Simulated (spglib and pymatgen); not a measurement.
Total pair distribution g(r) of the ideal crystal, all pairs weighted alike, broadened by a Gaussian of σ = 0.08 Å:

```csv
r (Å),g(r)
2.0,0.00
2.1,0.01
2.2,0.44
2.3,3.41
2.4,5.54
2.5,1.89
2.6,0.14
2.7,0.00
2.8,0.00
2.9,0.00
3.0,0.00
3.1,0.02
3.2,0.58
3.3,3.83
3.4,5.33
3.5,1.56
3.6,0.10
3.7,0.00
3.8,0.00
3.9,0.04
4.0,0.67
4.1,2.35
4.2,1.73
4.3,0.27
4.4,0.01
4.5,0.00
4.6,0.15
4.7,0.97
4.8,1.33
4.9,0.38
5.0,0.02
5.1,0.06
5.2,1.12
5.3,4.16
5.4,3.23
5.5,0.53
5.6,0.06
5.7,0.76
5.8,3.27
5.9,2.95
6.0,0.56
```

Task: Which structure gives this pair distribution?
A. NaH, Fm-3m (No. 225), a = b = c = 4.7728 Å, α = β = γ = 90.00°
B. Na3P, P6₃/mmc (No. 194), a = b = 4.9202 Å, c = 8.7652 Å, α = β = 90.00°, γ = 120.00°
C. RbH, Fm-3m (No. 225), a = b = c = 6.0082 Å, α = β = γ = 90.00°
D. MgH2, P4₂/mnm (No. 136), a = b = 4.4767 Å, c = 2.9925 Å, α = β = γ = 90.00°

Result: A, NaH, Fm-3m (No. 225), a = b = c = 4.7728 Å, α = β = γ = 90.00°

Other candidates: Na3P, DFT-relaxed, Materials Project mp-1598; MgH2, DFT-relaxed, Materials Project mp-23710; RbH, DFT-relaxed, Materials Project mp-24721.

Coordinates from mp-23870 of the Materials Project (computed, not measured). (spglib and pymatgen; tolerance 0.01 Å.)
